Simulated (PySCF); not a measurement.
Gas-phase reaction: 6 Al(CH3)2F ⇌ 3 AlH(CH3)2 + C3H6 (cyclic) + 3 Al(CH3)F2

Energies from PySCF, thermal terms from the rigid-rotor harmonic-oscillator model, ideal gas at 1 bar. † marks an energy on the PBE0/def2-TZVP geometry and frequencies. MP2 freezes the core. All species are closed-shell singlets. B3LYP is the form with VWN-RPA correlation. Methyl groups turn as free rotors in Al(CH3)2F, AlH(CH3)2, Al(CH3)F2. Al(CH3)2F, AlH(CH3)2, Al(CH3)F2: computed as isolated molecules; such fragments, hydroxides, amides, oligomers or adducts are transient or little studied in the gas. MP2 isn't extrapolated to the basis-set limit; its ΔH°(298 K) is 257.2 kJ in def2-SVP and 274.4 kJ in def2-TZVPP. The harmonic model lacks anharmonicity and excited electronic states, which grow with temperature; levels with a mode under 35 cm⁻¹ are left out.

| level | ΔE electronic, kJ | ΔH°(298 K), kJ | ΔS°(298 K), J/K | ΔG°(1200 K), kJ |
|---|---|---|---|---|
| B3LYP/def2-TZVP† | 287 | 272 | 100 | 159 |
| BLYP/def2-TZVP† | 286 | 271 | 100 | 157 |
| MP2/def2-SVP† | 272 | 257 | 100 | 144 |
| r2SCAN/def2-TZVP† | 302 | 287 | 100 | 174 |
| LDA/def2-TZVP† | 309 | 294 | 100 | 180 |
| ωB97X-V/def2-TZVP† | 285 | 270 | 100 | 156 |
ΔH° is lowest at MP2/def2-SVP† and highest at LDA/def2-TZVP†. No reference value is set beside these.
